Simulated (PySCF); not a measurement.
Gas-phase reaction: CH₃Si(OH)₃ ⇌ SiO + CH₃ + H₂O + OH

Computed with PySCF and rigid-rotor harmonic-oscillator thermochemistry at 1 bar. † marks an energy on the PBE0/def2-TZVP geometry and frequencies. MP2 freezes the core. Open shells (unrestricted): CH₃ (multiplicity 2), OH (multiplicity 2, electronic degeneracy 4); the rest are closed-shell singlets. Spin-orbit splitting is ignored; it lowers the true energy and changes the entropy of OH. B3LYP is the form with VWN-RPA correlation. No R ln 2 is added for the mirror-image form of CH₃Si(OH)₃. CH₃Si(OH)₃: computed as isolated molecules; such fragments, hydroxides, amides, oligomers or adducts are transient or little studied in the gas. MP2 isn't extrapolated to the basis-set limit; its ΔH°(298 K) is 871.5 kJ in def2-SVP and 927.0 kJ in def2-TZVPP. The harmonic model lacks anharmonicity and excited electronic states, which grow with temperature; levels with a mode under 35 cm⁻¹ are left out. Internal rotation in CH₃Si(OH)₃ is treated as a harmonic vibration of one conformer, which makes the entropy rough.

ΔH° and ΔS° at 298 K: B3LYP/def2-TZVP† 853 kJ, 426 J/K; HF/def2-TZVP† 755 kJ, 426 J/K; MP2/def2-SVP† 871 kJ, 426 J/K; PBE/def2-TZVP† 878 kJ, 426 J/K; PBE0/def2-QZVP† 898 kJ, 426 J/K.

Question: With the heat capacities included, give log10 K (1 bar) at 500, 600, 800, 1200, 1800 K from B3LYP/def2-TZVP†, HF/def2-TZVP†, MP2/def2-SVP†, PBE/def2-TZVP†, PBE0/def2-QZVP†.

Answer: 
```
T (K)  B3LYP/def2-TZVP†  HF/def2-TZVP†  MP2/def2-SVP†  PBE/def2-TZVP†  PBE0/def2-QZVP†
-----  ----------------  -------------  -------------  --------------  ---------------
500               -66.8          -56.6          -68.8           -69.5            -71.5
600               -52.0          -43.5          -53.6           -54.2            -55.9
800               -33.6          -27.2          -34.8           -35.2            -36.5
1200              -15.3          -11.1          -16.2           -16.5            -17.3
1800               -3.5           -0.6           -4.0            -4.2             -4.8
```
